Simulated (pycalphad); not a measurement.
Phase fractions of Sn-5.04Al (wt.%)

All values are pycalphad results on the COST 507 light-alloy database (1999) (1 atm), not direct measurements. The data set is of 1999 and partly superseded. Phase fractions are per mole of atoms.

| T (K) | liquid | fcc | bct (Sn) |
|---|---|---|---|
| 650 | 0.896 | 0.104 | - |
| 630 | 0.880 | 0.120 | - |
| 610 | 0.867 | 0.133 | - |
| 590 | 0.856 | 0.144 | - |
| 570 | 0.847 | 0.153 | - |
| 550 | 0.840 | 0.160 | - |
| 530 | 0.834 | 0.166 | - |
| 510 | 0.829 | 0.171 | - |
| 490 | - | 0.182 | 0.818 |
| 470 | - | 0.184 | 0.816 |
| 450 | - | 0.185 | 0.815 |
| 430 | - | 0.186 | 0.814 |
| 410 | - | 0.187 | 0.813 |
| 390 | - | 0.188 | 0.812 |
| 370 | - | 0.188 | 0.812 |
| 350 | - | 0.189 | 0.811 |
| 330 | - | 0.189 | 0.811 |
| 310 | - | 0.189 | 0.811 |
